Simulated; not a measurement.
# Converging the field response of a PbZrO3 (001), ZrO2 faces film, part 2 of 3

Which settings does the induced dipole of a PbZrO3 (001), ZrO2 faces film need, and which can be cut?

Plane-wave DFT, PBE, built-in PAW (the session's first sound run).

So far, equivalent conductor thickness p/(ε₀AE) (Å): step 2 (single point, setting first choice) 9.48; step 5 (single point, box 26.3 Å (run 2)) 9.48; step 6 (run, box 26.3 Å (run 2)) 10.8; step 7 (run, box 26.3 Å (run 3)) 9.61; step 8 (run, box 26.3 Å (run 4)) 9.49.

## 9. Run, box 26.3 Å (run 5)

Contents of input.yaml:

```yaml
crystal:
  lattice:
    - [4.16, 0.0, 0.0]
    - [0.0, 4.16, 0.0]
    - [0.0, 0.0, 26.32]
  atoms:
    - { symbol: Zr, position: [0.5, 0.5, 0.3419452888] }
    - { symbol: O, position: [0.0, 0.5, 0.3419452888] }
    - { symbol: O, position: [0.5, 0.0, 0.3419452888] }
    - { symbol: Pb, position: [0.0, 0.0, 0.4209726444] }
    - { symbol: O, position: [0.5, 0.5, 0.4209726444] }
    - { symbol: Zr, position: [0.5, 0.5, 0.5] }
    - { symbol: O, position: [0.0, 0.5, 0.5] }
    - { symbol: O, position: [0.5, 0.0, 0.5] }
    - { symbol: Pb, position: [0.0, 0.0, 0.5790273556] }
    - { symbol: O, position: [0.5, 0.5, 0.5790273556] }
    - { symbol: Zr, position: [0.5, 0.5, 0.6580547112] }
    - { symbol: O, position: [0.0, 0.5, 0.6580547112] }
    - { symbol: O, position: [0.5, 0.0, 0.6580547112] }
kpoints:
  mp_grid: { grid: [12, 12, 1] }
hamiltonian:
  xc: pbe
scf:
  occupations: { method: fixed }
  convergence: { dr2_threshold: 1.0e-10 }
efield:
  axis: 3
  dipole_correction: true
  ramp_position: 0.97
  ramp_width: 0.06
  amplitude: 0.1
output:
  write_potential: true
  write_density: true
  volumetric_format: npy
```

Run with:

```bash
> dft run input.yaml --threads 4 --pin off --max-ram 6144MiB --backend cpu --events-out ev --progress --plain --runs-dir out
```

Numbers of over 12 decimals in the logs are rounded to 6 here.

Log:

```text
[...]
Crystal: 13 atoms, lattice volume = 455.483 Å³
Basis set: ecut = 420 eV, 8831 PW (Γ)
Bands: 69, of which v1, the nominal top of the filled ones, is band 56 counted from 1 (55 counted from 0)
Symmetry: 8 space group operations
k-points: 28 of 144
[...]
k-point 0: bands = [... 52 lower, 0.7093, 0.7093, 0.8250, 0.8250, 3.8302, 4.2887, 4.2887, 4.4120, ... 9 higher]
  k-point 1: bands = [... 52 lower, 0.5670, 0.6532, 0.6990, 0.7688, 3.9273, 4.2922, 4.3719, 4.5105, ... 9 higher]
  k-point 2: bands = [... 52 lower, 0.3027, 0.5331, 0.6181, 0.6487, 4.1654, 4.3025, 4.5104, 4.7614, ... 9 higher]
  k-point 27: bands = [... 52 lower, 0.5307, 0.7651, 1.3758, 1.4921, 5.2764, 5.2764, 5.6656, 5.7366, ... 9 higher]
[key lines of the parts left out:]
SCF converged after 16 iterations
Free energy (F): -40916.138095 eV
Fermi energy:    1.492094 eV
Dipole field:    D = 0.036032 V/Å  (p = 0.090697 e·Å, saw-weighted, corrected)
```

Elapsed: 27 s, on 4 threads of Intel Xeon Platinum 8488C (Sapphire Rapids), shared host; peak memory 1.5 GiB; 1.7 min of CPU time.

The dipole corresponds to a conductor 9.484 Å thick, -0.00 % from the first choice, at 3.1 times its CPU time.

## 10. Single point, box 18.3 Å

The cell differs from the one that the last finished run ended in (c 26.320 → 18.320 Å).

input.yaml, the sections that differ from step 9:

```yaml
crystal:
  lattice:
    - [4.16, 0.0, 0.0]
    - [0.0, 4.16, 0.0]
    - [0.0, 0.0, 18.32]
  atoms:
    - { symbol: Zr, position: [0.5, 0.5, 0.2729257642] }
    - { symbol: O, position: [0.0, 0.5, 0.2729257642] }
    - { symbol: O, position: [0.5, 0.0, 0.2729257642] }
    - { symbol: Pb, position: [0.0, 0.0, 0.3864628821] }
    - { symbol: O, position: [0.5, 0.5, 0.3864628821] }
    - { symbol: Zr, position: [0.5, 0.5, 0.5] }
    - { symbol: O, position: [0.0, 0.5, 0.5] }
    - { symbol: O, position: [0.5, 0.0, 0.5] }
    - { symbol: Pb, position: [0.0, 0.0, 0.6135371179] }
    - { symbol: O, position: [0.5, 0.5, 0.6135371179] }
    - { symbol: Zr, position: [0.5, 0.5, 0.7270742358] }
    - { symbol: O, position: [0.0, 0.5, 0.7270742358] }
    - { symbol: O, position: [0.5, 0.0, 0.7270742358] }
kpoints:
  mp_grid: { grid: [6, 6, 1] }
# hamiltonian, scf, efield, output: as in step 9
```

Log:

```text
[...]
Crystal: 13 atoms, lattice volume = 317.039 Å³
Basis set: ecut = 420 eV, 6141 PW (Γ)
Bands: 69, of which v1, the nominal top of the filled ones, is band 56 counted from 1 (55 counted from 0)
Symmetry: 8 space group operations
k-points: 10 of 36
[...]
k-point 0: bands = [... 52 lower, 3.1966, 3.1966, 3.3123, 3.3123, 6.2945, 6.7755, 6.7755, 6.9320, ... 9 higher]
  k-point 1: bands = [... 52 lower, 2.7899, 3.0203, 3.1053, 3.1359, 6.6270, 6.7893, 7.0639, 7.2485, ... 9 higher]
  k-point 2: bands = [... 52 lower, 2.8553, 2.9407, 2.9709, 3.0088, 6.7610, 6.8188, 7.1824, 7.2991, ... 9 higher]
  k-point 9: bands = [... 52 lower, 3.0175, 3.2520, 3.8630, 3.9794, 7.7633, 7.7633, 8.1480, 8.2237, ... 9 higher]
[key lines of the parts left out:]
SCF converged after 15 iterations
Free energy (F): -40916.137276 eV
Fermi energy:    3.979393 eV
Dipole field:    D = 0.051719 V/Å  (p = 0.090615 e·Å, saw-weighted, corrected)
```

Elapsed: 5.8 s, on 4 threads; peak memory 0.89 GiB.

The dipole corresponds to a conductor 9.475 Å thick, -0.09 % from the first choice, at 0.65 times its CPU time.

## 11. Single point, box 22.3 Å

The cell differs from the one that the last finished run ended in (c 18.320 → 22.320 Å).

input.yaml, the sections that differ from step 10:

```yaml
crystal:
  lattice:
    - [4.16, 0.0, 0.0]
    - [0.0, 4.16, 0.0]
    - [0.0, 0.0, 22.32]
  atoms:
    - { symbol: Zr, position: [0.5, 0.5, 0.3136200717] }
    - { symbol: O, position: [0.0, 0.5, 0.3136200717] }
    - { symbol: O, position: [0.5, 0.0, 0.3136200717] }
    - { symbol: Pb, position: [0.0, 0.0, 0.4068100358] }
    - { symbol: O, position: [0.5, 0.5, 0.4068100358] }
    - { symbol: Zr, position: [0.5, 0.5, 0.5] }
    - { symbol: O, position: [0.0, 0.5, 0.5] }
    - { symbol: O, position: [0.5, 0.0, 0.5] }
    - { symbol: Pb, position: [0.0, 0.0, 0.5931899642] }
    - { symbol: O, position: [0.5, 0.5, 0.5931899642] }
    - { symbol: Zr, position: [0.5, 0.5, 0.6863799283] }
    - { symbol: O, position: [0.0, 0.5, 0.6863799283] }
    - { symbol: O, position: [0.5, 0.0, 0.6863799283] }
# kpoints, hamiltonian, scf, efield, output: as in step 10
```

Log:

```text
[...]
Crystal: 13 atoms, lattice volume = 386.261 Å³
Basis set: ecut = 420 eV, 7491 PW (Γ)
Bands: 69, of which v1, the nominal top of the filled ones, is band 56 counted from 1 (55 counted from 0)
Symmetry: 8 space group operations
k-points: 10 of 36
[...]
k-point 0: bands = [... 52 lower, 1.7301, 1.7301, 1.8457, 1.8457, 4.8496, 5.3091, 5.3091, 5.4468, ... 9 higher]
  k-point 1: bands = [... 52 lower, 1.3234, 1.5539, 1.6388, 1.6694, 5.1851, 5.3229, 5.5379, 5.7819, ... 9 higher]
  k-point 2: bands = [... 52 lower, 1.3889, 1.4743, 1.5044, 1.5424, 5.3012, 5.3523, 5.6934, 5.8326, ... 9 higher]
  k-point 9: bands = [... 52 lower, 1.5512, 1.7857, 2.3966, 2.5129, 6.2970, 6.2970, 6.6865, 6.7572, ... 9 higher]
[key lines of the parts left out:]
SCF converged after 15 iterations
Free energy (F): -40916.137308 eV
Fermi energy:    2.512888 eV
Dipole field:    D = 0.042490 V/Å  (p = 0.090700 e·Å, saw-weighted, corrected)
```

It took 7.2 s on 4 threads; peak memory 1 GiB.

The dipole corresponds to a conductor 9.484 Å thick, +0.00 % from the first choice, at 0.82 times its CPU time.

## 12. Run, box 34.3 Å

The cell differs from the one that the last finished run ended in (c 22.320 → 34.320 Å).

input.yaml, the sections that differ from step 11:

```yaml
crystal:
  lattice:
    - [4.16, 0.0, 0.0]
    - [0.0, 4.16, 0.0]
    - [0.0, 0.0, 34.32]
  atoms:
    - { symbol: Zr, position: [0.5, 0.5, 0.3787878788] }
    - { symbol: O, position: [0.0, 0.5, 0.3787878788] }
    - { symbol: O, position: [0.5, 0.0, 0.3787878788] }
    - { symbol: Pb, position: [0.0, 0.0, 0.4393939394] }
    - { symbol: O, position: [0.5, 0.5, 0.4393939394] }
    - { symbol: Zr, position: [0.5, 0.5, 0.5] }
    - { symbol: O, position: [0.0, 0.5, 0.5] }
    - { symbol: O, position: [0.5, 0.0, 0.5] }
    - { symbol: Pb, position: [0.0, 0.0, 0.5606060606] }
    - { symbol: O, position: [0.5, 0.5, 0.5606060606] }
    - { symbol: Zr, position: [0.5, 0.5, 0.6212121212] }
    - { symbol: O, position: [0.0, 0.5, 0.6212121212] }
    - { symbol: O, position: [0.5, 0.0, 0.6212121212] }
# kpoints, hamiltonian, scf, efield, output: as in step 11
```

Log:

```text
[...]
Crystal: 13 atoms, lattice volume = 593.928 Å³
Basis set: ecut = 420 eV, 11523 PW (Γ)
Bands: 69, of which v1, the nominal top of the filled ones, is band 56 counted from 1 (55 counted from 0)
Symmetry: 8 space group operations
k-points: 10 of 36
[...]
k-point 0: bands = [... 52 lower, -0.6181, -0.6181, -0.5024, -0.5024, 2.5031, 2.9610, 2.9610, 3.0832, ... 9 higher]
  k-point 1: bands = [... 52 lower, -1.0247, -0.7943, -0.7093, -0.6787, 2.8386, 2.9747, 3.1826, 3.4338, ... 9 higher]
  k-point 2: bands = [... 52 lower, -0.9593, -0.8738, -0.8438, -0.8057, 2.9534, 3.0042, 3.3438, 3.4845, ... 9 higher]
  k-point 9: bands = [... 52 lower, -0.7970, -0.5624, 0.0484, 0.1648, 3.9488, 3.9488, 4.3381, 4.4090, ... 9 higher]
[key lines of the parts left out:]
SCF converged after 16 iterations
Free energy (F): -40916.136684 eV
Fermi energy:    0.164751 eV
Dipole field:    D = 0.027631 V/Å  (p = 0.090691 e·Å, saw-weighted, corrected)
```

It took 12 s on 4 threads; peak memory 1.4 GiB; 45 s of CPU time.

The dipole corresponds to a conductor 9.483 Å thick, -0.01 % from the first choice, at 1.3 times its CPU time.

## 13. Single point, box 26.3 Å (run 3)

Contents of input.yaml:

```yaml
crystal:
  lattice:
    - [4.16, 0.0, 0.0]
    - [0.0, 4.16, 0.0]
    - [0.0, 0.0, 26.32]
  atoms:
    - { symbol: Zr, position: [0.5, 0.5, 0.3419452888] }
    - { symbol: O, position: [0.0, 0.5, 0.3419452888] }
    - { symbol: O, position: [0.5, 0.0, 0.3419452888] }
    - { symbol: Pb, position: [0.0, 0.0, 0.4209726444] }
    - { symbol: O, position: [0.5, 0.5, 0.4209726444] }
    - { symbol: Zr, position: [0.5, 0.5, 0.5] }
    - { symbol: O, position: [0.0, 0.5, 0.5] }
    - { symbol: O, position: [0.5, 0.0, 0.5] }
    - { symbol: Pb, position: [0.0, 0.0, 0.5790273556] }
    - { symbol: O, position: [0.5, 0.5, 0.5790273556] }
    - { symbol: Zr, position: [0.5, 0.5, 0.6580547112] }
    - { symbol: O, position: [0.0, 0.5, 0.6580547112] }
    - { symbol: O, position: [0.5, 0.0, 0.6580547112] }
kpoints:
  mp_grid: { grid: [6, 6, 1] }
hamiltonian:
  xc: pbe
scf:
  occupations: { method: fixed }
  convergence: { dr2_threshold: 1.0e-10 }
efield:
  axis: 3
  dipole_correction: true
  ramp_position: 0.97
  ramp_width: 0.06
  amplitude: 0.005
output:
  write_potential: true
  write_density: true
  volumetric_format: npy
```

Log:

```text
[...]
Crystal: 13 atoms, lattice volume = 455.483 Å³
Basis set: ecut = 420 eV, 8831 PW (Γ)
Bands: 69, of which v1, the nominal top of the filled ones, is band 56 counted from 1 (55 counted from 0)
Symmetry: 8 space group operations
k-points: 10 of 36
[...]
k-point 0: bands = [... 52 lower, 0.7637, 0.7637, 0.7720, 0.7720, 3.8487, 4.2941, 4.2941, 4.4460, ... 9 higher]
  k-point 1: bands = [... 52 lower, 0.3024, 0.5861, 0.5971, 0.6127, 4.2052, 4.3078, 4.5052, 4.7580, ... 9 higher]
  k-point 2: bands = [... 52 lower, 0.4138, 0.4390, 0.4463, 0.5166, 4.2916, 4.3371, 4.6837, 4.8086, ... 9 higher]
  k-point 9: bands = [... 52 lower, 0.5290, 0.7658, 1.4318, 1.4376, 5.2790, 5.2790, 5.7061, 5.7386, ... 9 higher]
[key lines of the parts left out:]
SCF converged after 15 iterations
Free energy (F): -40916.132799 eV
Fermi energy:    1.437585 eV
Dipole field:    D = 0.001802 V/Å  (p = 0.004537 e·Å, saw-weighted, corrected)
```

Elapsed: 8.3 s, on 4 threads; peak memory 1.1 GiB; 32 s of CPU time.

The dipole corresponds to a conductor 9.488 Å thick, +0.05 % from the first choice, at 0.94 times its CPU time.

## 14. Run, box 26.3 Å (run 6)

input.yaml: that of step 13 with these lines changed.

```diff
@@ -31,3 +31,3 @@
   ramp_width: 0.06
-  amplitude: 0.005
+  amplitude: 0.03
 output:
```

Log:

```text
[...]
Crystal: 13 atoms, lattice volume = 455.483 Å³
Basis set: ecut = 420 eV, 8831 PW (Γ)
Bands: 69, of which v1, the nominal top of the filled ones, is band 56 counted from 1 (55 counted from 0)
Symmetry: 8 space group operations
k-points: 10 of 36
[...]
k-point 0: bands = [... 52 lower, 0.7502, 0.7502, 0.7854, 0.7854, 3.8471, 4.2936, 4.2936, 4.4459, ... 9 higher]
  k-point 1: bands = [... 52 lower, 0.3023, 0.5736, 0.6094, 0.6132, 4.2016, 4.3073, 4.5057, 4.7583, ... 9 higher]
  k-point 2: bands = [... 52 lower, 0.4054, 0.4470, 0.4473, 0.5171, 4.2907, 4.3366, 4.6826, 4.8089, ... 9 higher]
  k-point 9: bands = [... 52 lower, 0.5291, 0.7658, 1.4172, 1.4521, 5.2788, 5.2788, 5.7020, 5.7385, ... 9 higher]
[key lines of the parts left out:]
SCF converged after 16 iterations
Free energy (F): -40916.133196 eV
Fermi energy:    1.452066 eV
Dipole field:    D = 0.010809 V/Å  (p = 0.027207 e·Å, saw-weighted, corrected)
```

Elapsed: 8.4 s, on 4 threads; peak memory 1.1 GiB; 32 s of CPU time.

The dipole corresponds to a conductor 9.483 Å thick, -0.01 % from the first choice, at 0.95 times its CPU time.

## 15. Run, box 26.3 Å (run 7)

input.yaml: that of step 14 with these lines changed.

```diff
@@ -31,3 +31,3 @@
   ramp_width: 0.06
-  amplitude: 0.03
+  amplitude: 0.3
 output:
```

Log:

```text
[...]
Crystal: 13 atoms, lattice volume = 455.483 Å³
Basis set: ecut = 420 eV, 8831 PW (Γ)
Bands: 69, of which v1, the nominal top of the filled ones, is band 56 counted from 1 (55 counted from 0)
Symmetry: 8 space group operations
k-points: 10 of 36
[...]
k-point 0: bands = [... 52 lower, 0.5894, 0.5894, 0.9357, 0.9357, 3.6496, 4.1799, 4.2462, 4.2462, ... 9 higher]
  k-point 1: bands = [... 52 lower, 0.3633, 0.4136, 0.6574, 0.7590, 3.8949, 4.2605, 4.4846, 4.7130, ... 9 higher]
  k-point 2: bands = [... 52 lower, 0.2542, 0.4951, 0.5600, 0.5917, 4.1833, 4.2911, 4.5810, 4.8351, ... 9 higher]
  k-point 9: bands = [... 52 lower, 0.5438, 0.7600, 1.2549, 1.6036, 5.2555, 5.2555, 5.4787, 5.7202, ... 9 higher]
[key lines of the parts left out:]
SCF converged after 16 iterations
Free energy (F): -40916.173610 eV
Fermi energy:    1.603625 eV
Dipole field:    D = 0.108150 V/Å  (p = 0.272230 e·Å, saw-weighted, corrected)
```

Run time: 8.6 s. Hardware: 4 threads; peak memory 1.1 GiB.

The dipole corresponds to a conductor 9.488 Å thick, +0.05 % from the first choice, at 0.98 times its CPU time.

## 16. Single point, box 26.3 Å (run 4)

input.yaml: that of step 15 with these lines changed.

```diff
@@ -25,3 +25,3 @@
   occupations: { method: fixed }
-  convergence: { dr2_threshold: 1.0e-10 }
+  convergence: { dr2_threshold: 0.0001 }
 efield:
@@ -31,3 +31,3 @@
   ramp_width: 0.06
-  amplitude: 0.3
+  amplitude: 0.1
 output:
```

Log:

```text
[...]
Crystal: 13 atoms, lattice volume = 455.483 Å³
Basis set: ecut = 420 eV, 8831 PW (Γ)
Bands: 69, of which v1, the nominal top of the filled ones, is band 56 counted from 1 (55 counted from 0)
Symmetry: 8 space group operations
k-points: 10 of 36
[...]
k-point 0: bands = [... 52 lower, 0.7107, 0.7107, 0.8255, 0.8255, 3.8299, 4.2884, 4.2884, 4.4124, ... 9 higher]
  k-point 1: bands = [... 52 lower, 0.3034, 0.5344, 0.6186, 0.6492, 4.1655, 4.3021, 4.5103, 4.7611, ... 9 higher]
  k-point 2: bands = [... 52 lower, 0.3694, 0.4542, 0.4841, 0.5222, 4.2805, 4.3316, 4.6709, 4.8117, ... 9 higher]
  k-point 9: bands = [... 52 lower, 0.5310, 0.7653, 1.3771, 1.4926, 5.2761, 5.2761, 5.6653, 5.7363, ... 9 higher]
[key lines of the parts left out:]
SCF converged after 9 iterations
Free energy (F): -40916.137319 eV
Fermi energy:    1.492583 eV
Dipole field:    D = 0.035835 V/Å  (p = 0.090202 e·Å, saw-weighted, corrected)
```

Run time: 7.3 s. Hardware: 4 threads; peak memory 1.1 GiB.

The dipole corresponds to a conductor 9.432 Å thick, -0.55 % from the first choice, at 0.84 times its CPU time.

## 17. Single point, box 26.3 Å (run 5)

input.yaml: that of step 16 with these lines changed.

```diff
@@ -25,3 +25,3 @@
   occupations: { method: fixed }
-  convergence: { dr2_threshold: 0.0001 }
+  convergence: { dr2_threshold: 1.0e-06 }
 efield:
```

Log:

```text
[...]
Crystal: 13 atoms, lattice volume = 455.483 Å³
Basis set: ecut = 420 eV, 8831 PW (Γ)
Bands: 69, of which v1, the nominal top of the filled ones, is band 56 counted from 1 (55 counted from 0)
Symmetry: 8 space group operations
k-points: 10 of 36
[...]
k-point 0: bands = [... 52 lower, 0.7094, 0.7094, 0.8249, 0.8249, 3.8301, 4.2884, 4.2884, 4.4120, ... 9 higher]
  k-point 1: bands = [... 52 lower, 0.3027, 0.5332, 0.6181, 0.6486, 4.1654, 4.3021, 4.5103, 4.7611, ... 9 higher]
  k-point 2: bands = [... 52 lower, 0.3682, 0.4537, 0.4835, 0.5217, 4.2807, 4.3316, 4.6710, 4.8118, ... 9 higher]
  k-point 9: bands = [... 52 lower, 0.5306, 0.7651, 1.3759, 1.4921, 5.2763, 5.2763, 5.6654, 5.7365, ... 9 higher]
[key lines of the parts left out:]
SCF converged after 11 iterations
Free energy (F): -40916.137323 eV
Fermi energy:    1.492083 eV
Dipole field:    D = 0.035983 V/Å  (p = 0.090575 e·Å, saw-weighted, corrected)
```

Wall time 7.8 s (4 threads); peak memory 1.1 GiB.

The dipole corresponds to a conductor 9.471 Å thick, -0.14 % from the first choice, at 0.88 times its CPU time.

## 18. Run, box 26.3 Å (run 8)

input.yaml: that of step 17 with these lines changed.

```diff
@@ -25,3 +25,3 @@
   occupations: { method: fixed }
-  convergence: { dr2_threshold: 1.0e-06 }
+  convergence: { dr2_threshold: 1.0e-08 }
 efield:
```

Log:

```text
[...]
Crystal: 13 atoms, lattice volume = 455.483 Å³
Basis set: ecut = 420 eV, 8831 PW (Γ)
Bands: 69, of which v1, the nominal top of the filled ones, is band 56 counted from 1 (55 counted from 0)
Symmetry: 8 space group operations
k-points: 10 of 36
[...]
k-point 0: bands = [... 52 lower, 0.7094, 0.7094, 0.8251, 0.8251, 3.8302, 4.2885, 4.2885, 4.4120, ... 9 higher]
  k-point 1: bands = [... 52 lower, 0.3028, 0.5332, 0.6182, 0.6488, 4.1654, 4.3022, 4.5103, 4.7612, ... 9 higher]
  k-point 2: bands = [... 52 lower, 0.3682, 0.4538, 0.4837, 0.5218, 4.2808, 4.3317, 4.6711, 4.8119, ... 9 higher]
  k-point 9: bands = [... 52 lower, 0.5307, 0.7652, 1.3759, 1.4922, 5.2764, 5.2764, 5.6654, 5.7366, ... 9 higher]
[key lines of the parts left out:]
SCF converged after 13 iterations
Free energy (F): -40916.137323 eV
Fermi energy:    1.492232 eV
Dipole field:    D = 0.036031 V/Å  (p = 0.090697 e·Å, saw-weighted, corrected)
```

The job ended after 7.8 s (4 threads; peak memory 1.1 GiB; 30 s of CPU time).

The dipole corresponds to a conductor 9.483 Å thick, -0.00 % from the first choice, at 0.89 times its CPU time.

## 19. Single point, box 26.3 Å (run 6)

This step: plane-wave DFT, LDA, built-in PAW.

input.yaml: that of step 18 with these lines changed.

```diff
@@ -22,6 +22,6 @@
 hamiltonian:
-  xc: pbe
+  xc: lda
 scf:
   occupations: { method: fixed }
-  convergence: { dr2_threshold: 1.0e-08 }
+  convergence: { dr2_threshold: 1.0e-10 }
 efield:
```

Log:

```text
[...]
Crystal: 13 atoms, lattice volume = 455.483 Å³
Basis set: ecut = 420 eV, 8831 PW (Γ)
Bands: 69, of which v1, the nominal top of the filled ones, is band 56 counted from 1 (55 counted from 0)
Symmetry: 8 space group operations
k-points: 10 of 36
[...]
k-point 0: bands = [... 52 lower, 0.3337, 0.3337, 0.4470, 0.4470, 3.3986, 3.8322, 3.8322, 3.9782, ... 9 higher]
  k-point 1: bands = [... 52 lower, -0.0862, 0.1541, 0.2326, 0.2673, 3.7733, 3.8462, 4.1508, 4.3213, ... 9 higher]
  k-point 2: bands = [... 52 lower, -0.0098, 0.0651, 0.1035, 0.1400, 3.8289, 3.8763, 4.2550, 4.3746, ... 9 higher]
  k-point 9: bands = [... 52 lower, 0.1597, 0.4004, 1.0062, 1.1201, 4.8027, 4.8027, 5.2191, 5.2658, ... 9 higher]
[key lines of the parts left out:]
SCF converged after 15 iterations
Free energy (F): -39891.006476 eV
Fermi energy:    1.120072 eV
Dipole field:    D = 0.036078 V/Å  (p = 0.090814 e·Å, saw-weighted, corrected)
```

Wall time 8.5 s (4 threads); peak memory 1.1 GiB.

The dipole corresponds to a conductor 9.496 Å thick, +0.13 % from the first choice, at 0.97 times its CPU time.

[end of part 2 of 3]

[Logs are printed without paths, hosts, clocks, repeated set-up lines and the standing remarks that a program may print on its own settings, such as how far it seeks lower states.]

[Hosts, paths, dates, database ids (printed as entryN), source tags and the programs' standing remarks are cut or masked in the printed files.]

[Maps of the electrostatic potential energy from the program leave out the sawtooth potential of an applied field or a dipole correction, so their vacuum need not be flat; planar profiles and work functions include it.]
